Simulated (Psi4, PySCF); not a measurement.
Interaction energy of CH4S ··· Na+ (SMILES CS and [Na+]) (charge +1). Monomers: optimised at B3LYP-D3(BJ) (def2-TZVP), held rigid. Orientation: lowest of the rigid-body minima from ten starts at GFN2-xTB (searched outside a hard wall at short contacts). R is the distance of the centres of mass, along which the second monomer moves. The shortest distances reach bonding range, where SAPT0 and rigid monomers are unreliable.

Methods: RHF/LANL2DZ = restricted Hartree-Fock/LANL2DZ, with its core potentials past Ne, no counterpoise correction run with PySCF; PBE/def2-TZVP, counterpoise-corrected (Psi4); PBE-D3(BJ)/def2-TZVP, counterpoise-corrected (Psi4); SAPT0/jun-cc-pVDZ, all electrons correlated (Psi4).

Interaction energies in kcal/mol:

```tsv
R / Å	RHF/LANL2DZ	PBE/def2-TZVP	PBE-D3(BJ)/def2-TZVP
2.96	-16.24	-20.56	-21.53
3.15	-17.64	-20.39	-21.31
3.32	-17.36	-19.29	-20.24
3.55	-15.91	-17.23	-18.48
3.72	-14.55	-15.59	-16.98
3.93	-12.84	-13.62	-14.93
4.25	-10.50	-10.95	-12.04
4.52	-8.85	-9.08	-9.97
5.06	-6.40	-6.30	-6.85
5.76	-4.45	-4.10	-4.38
6.75	-2.94	-2.51	-2.61
8.07	-1.87	-1.53	-1.57
```

Task: What does SAPT0/jun-cc-pVDZ give at the same points?

Result: 2.96: -17.25; 3.15: -17.82; 3.32: -17.18; 3.55: -15.53; 3.72: -14.11; 3.93: -12.38; 4.25: -10.03; 4.52: -8.40; 5.06: -6.02; 5.76: -4.14; 6.75: -2.70; 8.07: -1.72 (kcal/mol).
